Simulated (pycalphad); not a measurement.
Computed with pycalphad from the COST 507 light-alloy database (1999), at 1 atm. The database dates from 1999; later assessments differ in places, in temperatures and in the compounds included. The system is extrapolated from its subsystems; higher-order compounds may be missing. Phase fractions are per mole of atoms.

Problem. Give the equilibrium state of Al-1.12Cu-5.75Fe (at.%) at 850 K.

Solution. FCC_A1, fraction 0.757, with 1.5 Cu, 0.01 Fe at.%; AL13FE4, fraction 0.243, with no Cu, 23.7 Fe at.%.

Problem. Give the equilibrium state of Al-1.12Cu-5.75Fe (at.%) at 890 K.

Solution. FCC_A1, fraction 0.662, with 0.71 Cu, 0.01 Fe at.%; AL13FE4, fraction 0.241, with no Cu, 23.7 Fe at.%; LIQUID, fraction 0.097, with 6.7 Cu, 0.25 Fe at.%.

Database names, with the compositions (at.%) that they take in these runs: AL13FE4: Al 76 Fe 24. FCC_A1 is fcc. An entry "none" or "no" means that the model of the phase leaves that element out.
